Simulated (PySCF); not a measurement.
Gas-phase reaction: 4 O + 3 AlH2Cl → AlCl3.H2O + Al2O + 2 H2O

Computed with PySCF and rigid-rotor harmonic-oscillator thermochemistry at 1 bar. S°(298 K) at PBE0/def2-TZVP differs from the NASA 1993 table for Al2O (+6 J/mol/K); whether the harmonic model or the table's entry is off was not settled. † marks an energy on the PBE0/def2-TZVP geometry and frequencies; other levels use their own. MP2 and CCSD(T) freeze the core. Open shells (unrestricted): O (multiplicity 3, electronic degeneracy 9); the rest are closed-shell singlets. Spin-orbit splitting is ignored; it lowers the true energy and changes the entropy of O. Adducts (AlCl3.H2O) have no counterpoise correction, and HF, PBE, BLYP, B3LYP and PBE0 lack dispersion. AlH2Cl, AlCl3.H2O: computed as isolated molecules; such fragments, hydroxides, amides, oligomers or adducts are transient or little studied in the gas. MP2 isn't extrapolated to the basis-set limit; its ΔH°(298 K) is -2101.1 kJ in def2-SVP and -2267.0 kJ in def2-TZVPP. CCSD(T) isn't extrapolated to the basis-set limit; its ΔH°(298 K) is -1977.5 kJ in def2-SVP and -2117.1 kJ in def2-TZVPP. The harmonic model lacks anharmonicity and excited electronic states, which grow with temperature; levels with a mode under 35 cm⁻¹ are left out. Soft modes under 120 cm⁻¹ make the harmonic entropy rough for AlCl3.H2O, Al2O.

ΔH° and ΔS° at 298 K: BLYP/def2-TZVP† -2154 kJ, -394 J/K; CCSD(T)/def2-TZVPP† -2117 kJ, -394 J/K; MP2/def2-TZVPP† -2267 kJ, -394 J/K; PBE/def2-SVP -2229 kJ, -396 J/K; PBE/def2-TZVP† -2247 kJ, -394 J/K; PBE0/def2-SVP† -2093 kJ, -394 J/K.

**Question.** With the heat capacities included, give log10 K (1 bar) at 500, 800, 1200, 1800, 2000 K from BLYP/def2-TZVP†, CCSD(T)/def2-TZVPP†, MP2/def2-TZVPP†, PBE/def2-SVP, PBE/def2-TZVP†, PBE0/def2-SVP†.

**Answer.** 
```csv
T (K),BLYP/def2-TZVP†,CCSD(T)/def2-TZVPP†,MP2/def2-TZVPP†,PBE/def2-SVP,PBE/def2-TZVP†,PBE0/def2-SVP†
500,204.4,200.6,216.2,212.2,214.1,198.0
800,119.9,117.5,127.2,124.7,125.9,115.9
1200,72.7,71.1,77.7,75.9,76.8,70.1
1800,41.2,40.1,44.4,43.2,43.9,39.4
2000,34.8,33.9,37.8,36.7,37.3,33.2
```
